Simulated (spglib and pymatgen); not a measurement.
**Na$_{2}$CdCl$_{4}$ structure problem**

```cif
data_Cd2Cl8Na4
_chemical_formula_sum 'Na4 Cd2 Cl8'
_space_group_name_H-M_alt 'Pbam'
_space_group_IT_number 55
_space_group_name_Hall '-P 2 2ab'
_cell_length_a 7.00481
_cell_length_b 11.94259
_cell_length_c 3.93016
_cell_angle_alpha 90.000
_cell_angle_beta 90.000
_cell_angle_gamma 90.000
loop_
_atom_site_label
_atom_site_type_symbol
_atom_site_symmetry_multiplicity
_atom_site_Wyckoff_symbol
_atom_site_fract_x
_atom_site_fract_y
_atom_site_fract_z
_atom_site_occupancy
Na1 Na 4 h 0.41198 0.18352 0.50000 1
Cd1 Cd 2 a 0.00000 0.00000 0.00000 1
Cl1 Cl 4 h 0.25202 0.45615 0.50000 1
Cl2 Cl 4 g 0.12595 0.20437 0.00000 1
```

Q: With the formal charges Na +1, Cd +2, Cl -1, give the electrostatic site potentials and the Ewald energy per formula unit.

A: Ewald energy -43.49 eV per Na2CdCl4 (-4196 kJ/mol). Potentials: Na (4h) -9.36 V, Cd (2a) -15.69 V, Cl (4h) 9.31 V, Cl (4g) 9.12 V (zero of potential: the cell average). This is the point-charge term alone, without repulsion, polarisation or covalency.

The structure is the DFT-relaxed one (GGA, GGA+U or r2SCAN) of Materials Project entry mp-28658. By spglib and pymatgen, symprec 0.01 Å.
